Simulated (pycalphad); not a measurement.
CALPHAD calculation (pycalphad, COST 507 light-alloy database (1999)), 1 atm. The data set is of 1999 and partly superseded. Phase fractions are per mole of atoms.

Task: Give the equilibrium state of Mg-23.5Zn (at.%) at 352 °C.

Result: 
```
T = 625.00 K, P = 101325 Pa, N = 1 mol of atoms
G = -29072 J/mol, H = 9811 J/mol, S = 62.21 J/(mol K)  (SER reference)
chemical potentials (J/mol): Mg -24103, Zn -45248
phase             fraction      x(Mg)      x(Zn)
LIQUID              0.8121     0.7173     0.2827
HCP_A3              0.1879     0.9712     0.0288
```

Task: Give the equilibrium state of Mg-23.5Zn (at.%) at 152 °C.

Result: 
```
T = 425.00 K, P = 101325 Pa, N = 1 mol of atoms
G = -19230 J/mol, H = -953 J/mol, S = 43.00 J/(mol K)  (SER reference)
chemical potentials (J/mol): Mg -14517, Zn -34573
phase             fraction      x(Mg)      x(Zn)
HCP_A3              0.5562     0.9924     0.0076
MGZN                0.4438     0.4800     0.5200
```

Database names, with the compositions (at.%) that they take in these runs: MGZN: Zn 52 Mg 48. HCP_A3 is hcp.
